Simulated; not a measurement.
HCl5Si2, triplet, at the geometry of the source list (a higher spin typed on purpose: for a closed-shell molecule this is an excited state); SVWN5/def2-SV(P) run with an electronic-structure code.

The program was given this input:
Input for the program:
```yaml
crystal:
  periodic: [false, false, false]
  atoms:
    - {symbol: Cl, position_ang: [1.65900000, -1.91840000, 0.81420000]}
    - {symbol: Si, position_ang: [1.17790000, -0.19910000, -0.10660000]}
    - {symbol: Cl, position_ang: [2.19790000, 1.30160000, 0.75540000]}
    - {symbol: Si, position_ang: [-1.12390000, 0.18820000, 0.00540000]}
    - {symbol: Cl, position_ang: [-1.83700000, 0.34190000, 1.89130000]}
    - {symbol: Cl, position_ang: [-1.58630000, 1.90450000, -0.96440000]}
    - {symbol: Cl, position_ang: [-2.12550000, -1.31730000, -0.90570000]}
    - {symbol: H, position_ang: [1.63790000, -0.30130000, -1.48950000]}
basis:
  gaussian:
    orbitals: def2-SV_P_.json
hamiltonian:
  xc: {name: SVWN5}
magnetization: {spin_polarized: true, initial_magnetization: 2}
```
The basis file holds def2-SV(P) in the JSON format of the Basis Set Exchange.

It wrote (shortened):

```
Functional definition: SVWN5
1417 factors; their error is unknown
mean field evaluation 1: about -78096.8384 eV, gradient 1.1e1 eV
mean field evaluation 2: about -78096.6260 eV, gradient 1.2e1 eV
mean field evaluation 4: about -78097.6394 eV, gradient 1.3e0 eV
mean field evaluation 8: about -78097.6519 eV, gradient 4.7e-1 eV
mean field evaluation 16: about -78097.5321 eV, gradient 4.2e-2 eV
mean field evaluation 32: about -78097.4255 eV, gradient 2.9e0 eV
mean field evaluation 64: about -78097.5296 eV, gradient 4.8e-2 eV
mean field evaluation 96: about -78096.3419 eV, gradient 1.8e-1 eV
mean field evaluation 128: about -78097.5322 eV, gradient 5.5e-2 eV
mean field -78097.53214702 eV, -2870.0313699944 hartree, gradient 8.6e-6 eV, S^2 2.001260; 8 other end points of the search recorded, 0 dependent functions left out
reference -78097.53217826 eV, -2870.0313711425 hartree; 58, 56 occupied and 70, 72 virtual orbitals, 1417 factors
Total energy: -78097.53217826 eV, -2870.0313711425 hartree
```
